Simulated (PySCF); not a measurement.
Gas-phase reaction: N₂ + 4 C₃H₆ (propylene) ⇌ 2 (CH₃)₃N + 2 C₃H₃ (propargyl)

Method: PySCF energies plus ideal-gas RRHO corrections (1 bar). † marks an energy on the PBE0/def2-TZVP geometry and frequencies; other levels use their own. MP2 freezes the core. Open shells (unrestricted): C₃H₃ (propargyl) (multiplicity 2); the rest are closed-shell singlets. MP2 isn't extrapolated to the basis-set limit; its ΔH°(298 K) is 646.9 kJ in def2-SVP and 640.0 kJ in def2-TZVPP. The harmonic model lacks anharmonicity and excited electronic states, which grow with temperature; levels with a mode under 35 cm⁻¹ are left out. Internal rotation in C₃H₆ (propylene), (CH₃)₃N is treated as a harmonic vibration of one conformer, which makes the entropy rough. Warning, spin contamination: C₃H₃ (propargyl) (HF/def2-TZVP†, MP2/def2-SVP†, MP2/def2-TZVPP†).

| level | ΔE electronic, kJ | ΔH°(298 K), kJ | ΔS°(298 K), J/K | ΔG°(1800 K), kJ |
|---|---|---|---|---|
| BLYP/def2-TZVP† | 563 | 557 | -166 | 826 |
| HF/def2-TZVP† | 519 | 513 | -166 | 782 |
| MP2/def2-SVP† | 653 | 647 | -166 | 916 |
| MP2/def2-TZVPP† | 646 | 640 | -166 | 909 |
| PBE/def2-SVP | 511 | 506 | -166 | 777 |
| PBE/def2-TZVP† | 530 | 524 | -166 | 793 |
| PBE0/def2-QZVP† | 523 | 517 | -166 | 786 |
| PBE0/def2-SVP† | 508 | 502 | -166 | 771 |
| LDA/def2-TZVP† | 468 | 461 | -166 | 731 |
| ωB97M-V/def2-TZVP† | 565 | 559 | -166 | 828 |
| ωB97X-V/def2-TZVP† | 556 | 550 | -166 | 819 |
ΔH° is lowest at LDA/def2-TZVP† and highest at MP2/def2-SVP†. No reference value is set beside these.
